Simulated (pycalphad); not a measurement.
An equivalent pycalphad script:

```python
from pycalphad import Database, equilibrium, calculate, variables as v
import numpy as np
db = Database('COST507.tdb')
comps = ['AL', 'W', 'VA']
phases = ['AL12W', 'AL2W', 'AL4W', 'AL5W', 'AL77W23', 'AL7W3', 'BCC_A2', 'FCC_A1', 'LIQUID']
eq = equilibrium(db, comps, phases, {v.X('W'): 0.656, v.T: np.arange(3050, 499, -50), v.P: 101325, v.N: 1}, output=['HM', 'SM'])
```

All values are pycalphad results on the COST 507 light-alloy database (1999) (1 atm), not direct measurements. No gas phase is included, though pure Al would boil below 2777 °C. These are 1990s assessments: newer ones move some temperatures and phases. Phase fractions are per mole of atoms. Diffusion is slow at the low end, where real alloys seldom reach equilibrium.

Results at three of the temperatures:

```
T = 2700.00 K, P = 101325 Pa, N = 1 mol of atoms
G = -190677 J/mol, H = 77269 J/mol, S = 99.24 J/(mol K)  (SER reference)
chemical potentials (J/mol): Al -204186, W -183592
phase             fraction      x(Al)       x(W)
BCC_A2              0.5098     0.0543     0.9457
LIQUID              0.4902     0.6453     0.3547
```

```
T = 1850.00 K, P = 101325 Pa, N = 1 mol of atoms
G = -111855 J/mol, H = 45927 J/mol, S = 85.29 J/(mol K)  (SER reference)
chemical potentials (J/mol): Al -117389, W -108954
phase             fraction      x(Al)       x(W)
BCC_A2              0.5760     0.1065     0.8935
AL2W                0.4240     0.6667     0.3333
```

```
T = 1150.00 K, P = 101325 Pa, N = 1 mol of atoms
G = -58419 J/mol, H = 18845 J/mol, S = 67.19 J/(mol K)  (SER reference)
chemical potentials (J/mol): Al -63004, W -56015
phase             fraction      x(Al)       x(W)
BCC_A2              0.6476     0.0959     0.9041
AL4W                0.3524     0.8000     0.2000
```

Changes of the phase set, refined by bisection:

| T (°C) | phases above | phases below |
|---|---|---|
| 1652.5 | bcc + liquid | AL2W + bcc |
| 1329.4 | AL2W + bcc | AL7W3 + bcc |
| 1306.9 | AL7W3 + bcc | AL77W23 + bcc |
| 1297.9 | AL77W23 + bcc | AL4W + bcc |

Database names, with the compositions (at.%) that they take in these runs: AL2W: Al 67 W 33; AL7W3: Al 70 W 30; AL4W: Al 80 W 20. BCC_A2 is bcc.
